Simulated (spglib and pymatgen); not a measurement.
Simulated powder pattern, Cu Kα, λ = 1.54184 Å (kinematic, ideal powder, no thermal factors, no anomalous dispersion; the 14 strongest lines at most, above 1 %, up to 2θ = 90°):

| 2θ (°) | I/Imax (%) |
|---|---|
| 18.28 | 26 |
| 29.15 | 100 |
| 29.51 | 90 |
| 29.94 | 96 |
| 30.09 | 90 |
| 34.19 | 39 |
| 34.35 | 40 |
| 34.66 | 39 |
| 48.34 | 24 |
| 49.27 | 29 |
| 49.34 | 25 |
| 49.61 | 29 |
| 49.92 | 23 |
| 50.14 | 27 |

Which structure gives this pattern?
A. ZrPbO3, Pm-3m (No. 221), a = b = c = 4.2089 Å, α = β = γ = 90.00°
B. Ho4Zr3O12, P-1 (No. 2), a = 6.2998 Å, b = 6.3427 Å, c = 6.5059 Å, α = 99.84°, β = 98.63°, γ = 99.57°
C. Ho3ScO6, R-3, hexagonal axes (No. 148), a = b = 9.3909 Å, c = 10.8930 Å, α = β = 90.00°, γ = 120.00°
D. Ho6ReO12, R-3, hexagonal axes (No. 148), a = b = 9.7107 Å, c = 9.2370 Å, α = β = 90.00°, γ = 120.00°

B, Ho4Zr3O12, P-1 (No. 2), a = 6.2998 Å, b = 6.3427 Å, c = 6.5059 Å, α = 99.84°, β = 98.63°, γ = 99.57°

Other candidates: Ho6ReO12, DFT-relaxed, Materials Project mp-753766; ZrPbO3, DFT-relaxed, Materials Project mp-1068577; Ho3ScO6, DFT-relaxed, Materials Project mp-13840.

Coordinates from mp-1224122 of the Materials Project (computed, not measured). Analysis: spglib and pymatgen, 0.01 Å.
